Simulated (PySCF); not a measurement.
Gas-phase reaction: CH2CF2 + 3 C2H6 ⇌ 2 F + 4 C2H5

Energies from PySCF, thermal terms from the rigid-rotor harmonic-oscillator model, ideal gas at 1 bar. † marks an energy on the PBE0/def2-TZVP geometry and frequencies; other levels use their own. Open shells (unrestricted): F (multiplicity 2), C2H5 (multiplicity 2); the rest are closed-shell singlets. Spin-orbit splitting is ignored; it lowers the true energy and changes the entropy of F.

LDA/def2-TZVP† gives ΔH°(298 K) = 1511 kJ.

Task: What do PBE0/def2-SVP†, M06-2X/def2-TZVP†, PBE0/def2-TZVP give?

Result: PBE0/def2-SVP†: 1225 kJ; M06-2X/def2-TZVP†: 1249 kJ; PBE0/def2-TZVP: 1199 kJ. For scale, ΔH°(298 K) is 1511 kJ at this level, 1250 kJ at ωB97M-V/def2-TZVP†, and runs from 759 to 1511 kJ over the 20 levels computed.
